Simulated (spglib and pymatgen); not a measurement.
Space group Pnma (No. 62); a = 7.453 Å, b = 4.449 Å, c = 7.947 Å, α = 90.00°, β = 90.00°, γ = 90.00°

| atom | site | symmetry | x | y | z |
|---|---|---|---|---|---|
| Li | 4c | .m. | 0.1569 | 0.2500 | 0.5716 |
| Eu | 4c | .m. | 0.0092 | 0.2500 | 0.2038 |
| As | 4c | .m. | 0.2258 | 0.7500 | 0.4039 |

The cell is strained by +2 % along [001]; perpendicular directions and fractional coordinates are kept.

Problem. Give the symmetry of the changed crystal and its independent sites.

Solution. Orthorhombic, point group mmm (order 8, from 8), Pearson symbol oP12. Geometry alone; nothing is said of energy. Sites in one of the equivalent settings:

Space group Pnma (No. 62); a = 7.4526 Å, b = 4.4494 Å, c = 8.1057 Å, α = β = γ = 90.00°

```tsv
atom	site	symmetry	x	y	z
Li	4c	.m.	0.1569	0.2500	0.5716
Eu	4c	.m.	0.0092	0.2500	0.2038
As	4c	.m.	0.2258	0.7500	0.4039
```

Structure: Materials Project mp-1095352, relaxed with DFT. By spglib and pymatgen, symprec 0.01 Å.
